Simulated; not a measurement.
The program is run on ZnPb3 (I4/mmm, 4 atoms in the cell), and the run fails. The aim is a self-consistent single point with DFT, PBEsol, plane waves, default PAW files made with PBE.

Cell that was meant: a = 6.0714 Å, b = 6.0714 Å, c = 6.0714 Å, α = 134.00°, β = 134.00°, γ = 67.08°.

Part of the input:

Input for the program:
```yaml
    - { symbol: Pb, position: [0.750000, 0.250000, 0.500000] }
    - { symbol: Pb, position: [0.250000, 0.750000, 0.500000] }
    - { symbol: Pb, position: [0.500000, 0.500000, 0.000000] }
basis:
  ecutwfc: 40
kpoints:
  mp_grid: { grid: [7, 7, 7] }
hamiltonian:
```

Output (repeated stretches shortened):

```
SCF iter   1: F=—  HF=-37586.669767 eV  |F-HF|=—  |Δ(HF+E_count)|=         —  Δρ=1.31e0  dr2=2.06e3  ethr=1.77e-3  ⟨swp⟩=1.0  Hψ=2625  notcnv=0
all-band conjugate gradients solve this SCF's bands
preconditioner: auto → LDOS
SCF iter   2: F=—  HF=-36465.347099 eV  |F-HF|=—  |Δ(HF+E_count)|=    1.12e3  Δρ=2.57e-1  dr2=1.09e2  ethr=1.77e-3  ⟨swp⟩=8.7  Hψ=11355  notcnv=0  defer=6
   [... lines left out ...]
SCF iter  16: F=—  HF=-36395.699806 eV  |F-HF|=—  |Δ(HF+E_count)|=   2.65e-6  Δρ=4.86e-5  dr2=6.55e-6  ethr=2.16e-8  ⟨swp⟩=1.0  Hψ=1477  notcnv=0  defer=83
SCF iter  17: F=—  HF=-36395.699805 eV  |F-HF|=—  |Δ(HF+E_count)|=   1.30e-6  Δρ=9.53e-6  dr2=2.06e-7  ethr=1.21e-8  ⟨swp⟩=1.1  Hψ=1483  notcnv=0  defer=83
SCF iter  18: F=-36395.699805 eV  HF=-36395.699805 eV  |F-HF|=2.17e-8  |Δ(HF+E_count)|=   3.56e-8  Δρ=5.55e-6  dr2=4.03e-8  ethr=1.85e-10  ⟨swp⟩=8.2  Hψ=4211  notcnv=0
Error: refused after 18 iterations: one_centre_occupation = 2.71e0 (threshold 2.00e0); read on the Zn atom at site 0 (counted from 0), in its partial waves of l = 0. The loop had accepted its state. The figure is how many electrons the atom's PAW partial-wave expansion lays in one spin orbital inside its sphere. Of a state that the partial waves describe, at an atom whose sphere does not reach far into another's, it is at most what a level can hold: about one, and more with the corrected tetrahedra; the threshold leaves room over one. Most likely the run has filled a ghost state, a level that the dataset's projectors bind and the atom lacks (a dataset that is sound under one [...]
```

### Question
What is wrong, and how is it fixed?

### Answer
The fault is this: a cutoff meant in Ry typed as a bare number, read as eV. A bare number is read in the key's own unit, and eV, Ry (13.6 eV) and Ha (27.2 eV) lie far apart, so the setting ends up far from the one that was meant. To fix it, convert the value to the unit that the key expects. The run ended without a result after 18 iterations.

An input that runs soundly differs in these lines (not the only fix; some lines may just follow from the change or write a value another way):
```diff
-basis:
-  ecutwfc: 40
```

With that input, the run converged in 7 iterations: free energy E − TS (on the zero of these files) -38545.1143 eV; Fermi level (on the code's own zero) 9.78 eV; pressure -2.38 GPa (DFT, PBEsol, plane waves, default PAW files made with PBE).

On the sound input: the starting cell comes from a database of computed structures (which also holds hypothetical and non-ambient phases and stackings), without a prior relaxation at this level. Spin-orbit coupling is off. The program's pressure includes its estimate of the finite-basis (Pulay) stress.
